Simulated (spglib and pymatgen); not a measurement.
# K2ZnCl4: a form to analyse

Space group Pna2₁ (No. 33); a = 8.8753 Å, b = 12.5736 Å, c = 7.1589 Å, α = β = γ = 90.00°

```
atom  site  symmetry       x       y       z
----  ----  --------  ------  ------  ------
K       4a         1  0.0173  0.3195  0.2398
K       4a         1  0.1179  0.0713  0.7427
Zn      4a         1  0.2161  0.4246  0.7568
Cl      4a         1  0.3263  0.3512  0.0119
Cl      4a         1  0.1830  0.0911  0.2457
Cl      4a         1  0.0345  0.5740  0.2903
Cl      4a         1  0.1916  0.8371  0.0069
```

Q: Which lines does a powder of this crystal give with Cu Kα1 radiation (λ = 1.54056 Å)?

A: Simulated powder pattern, Cu Kα1, λ = 1.54056 Å (kinematic, ideal powder, no thermal factors, no anomalous dispersion; the 30 strongest lines at most, above 1 %, up to 2θ = 90°):

```
2θ (°)  d (Å)  I/Imax (%)    hkl
------  -----  ----------  -----
14.08   6.287          32  (020)
17.27   5.130          64  (120)
17.39   5.094          97  (111)
19.99   4.438          21  (200)
24.59   3.617         100  (031)
24.62   3.613          19  (211)
24.85   3.579          74  (002)
27.77   3.210          16  (112)
28.37   3.143          37  (040)
28.67   3.111          50  (022)
29.29   3.047          20  (230)
30.42   2.936          26  (122)
31.03   2.880          33  (310)
32.68   2.738          30  (141)
32.90   2.720          53  (212)
33.45   2.677          24  (320)
33.51   2.672          78  (311)
34.44   2.602          23  (132)
35.20   2.547          27  (222)
37.17   2.417          23  (330)
37.89   2.373          31  (051)
38.78   2.320          33  (232)
43.61   2.074          18  (033)
49.33   1.846          29  (342)
49.57   1.837          22  (313)
50.42   1.808          33  (062)
50.98   1.790          31  (004)
53.22   1.720          22  (432)
54.77   1.675          23  (262)
61.31   1.511          25  (541)
```

Coordinates from mp-618177 of the Materials Project (computed, not measured). Analysis: spglib and pymatgen, 0.01 Å.
